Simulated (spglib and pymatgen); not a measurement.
Space group C2/m (No. 12); a = 9.7646 Å, b = 3.9187 Å, c = 10.0002 Å, α = 90.00°, β = 106.77°, γ = 90.00°

| atom | site | symmetry | x | y | z |
|---|---|---|---|---|---|
| Gd | 4i | m | 0.2202 | 0.5000 | 0.2037 |
| Ti | 4i | m | 0.1202 | 0.0000 | 0.4333 |
| Cl | 4i | m | 0.3878 | 0.0000 | 0.0971 |
| O | 4i | m | 0.1491 | 0.0000 | 0.2560 |
| O | 4i | m | 0.3323 | 0.0000 | 0.5623 |
| O | 4i | m | 0.0779 | 0.0000 | 0.6222 |

Which lines does a powder of this crystal give with Cu Kα radiation (λ = 1.54184 Å)?

Simulated powder pattern, Cu Kα, λ = 1.54184 Å (kinematic, ideal powder, no thermal factors, no anomalous dispersion; the 30 strongest lines at most, above 1 %, up to 2θ = 90°):

```csv
2θ (°),I/Imax (%),hkl
18.53,24,(002)
18.98,57,(200)
22.42,14,(-2 0 2)
23.46,19,(201)
25.35,100,(-1 1 1)
27.95,22,(003)
30.33,24,(202)
32.67,13,(112)
35.38,29,(-1 1 3)
35.88,50,(-3 1 1)
36.92,24,(-2 0 4)
37.64,17,(-4 0 2)
38.47,12,(203)
40.16,9.2,(311)
41.19,9.0,(-3 1 3)
42.37,14,(401)
42.93,14,(-1 1 4)
45.38,13,(312)
45.77,8.4,(-4 0 4)
46.34,23,(020)
46.79,9.5,(-3 1 4)
47.86,10,(114)
50.51,9.0,(220)
54.36,8.2,(510)
56.39,7.7,(222)
60.67,10,(-2 2 4)
60.78,9.7,(-1 1 6)
61.17,8.3,(-4 2 2)
63.25,11,(-5 1 5)
72.51,7.8,(-7 1 3)
```

The structure is the DFT-relaxed one (GGA, GGA+U or r2SCAN) of Materials Project entry mp-1212518. By spglib and pymatgen, symprec 0.01 Å.
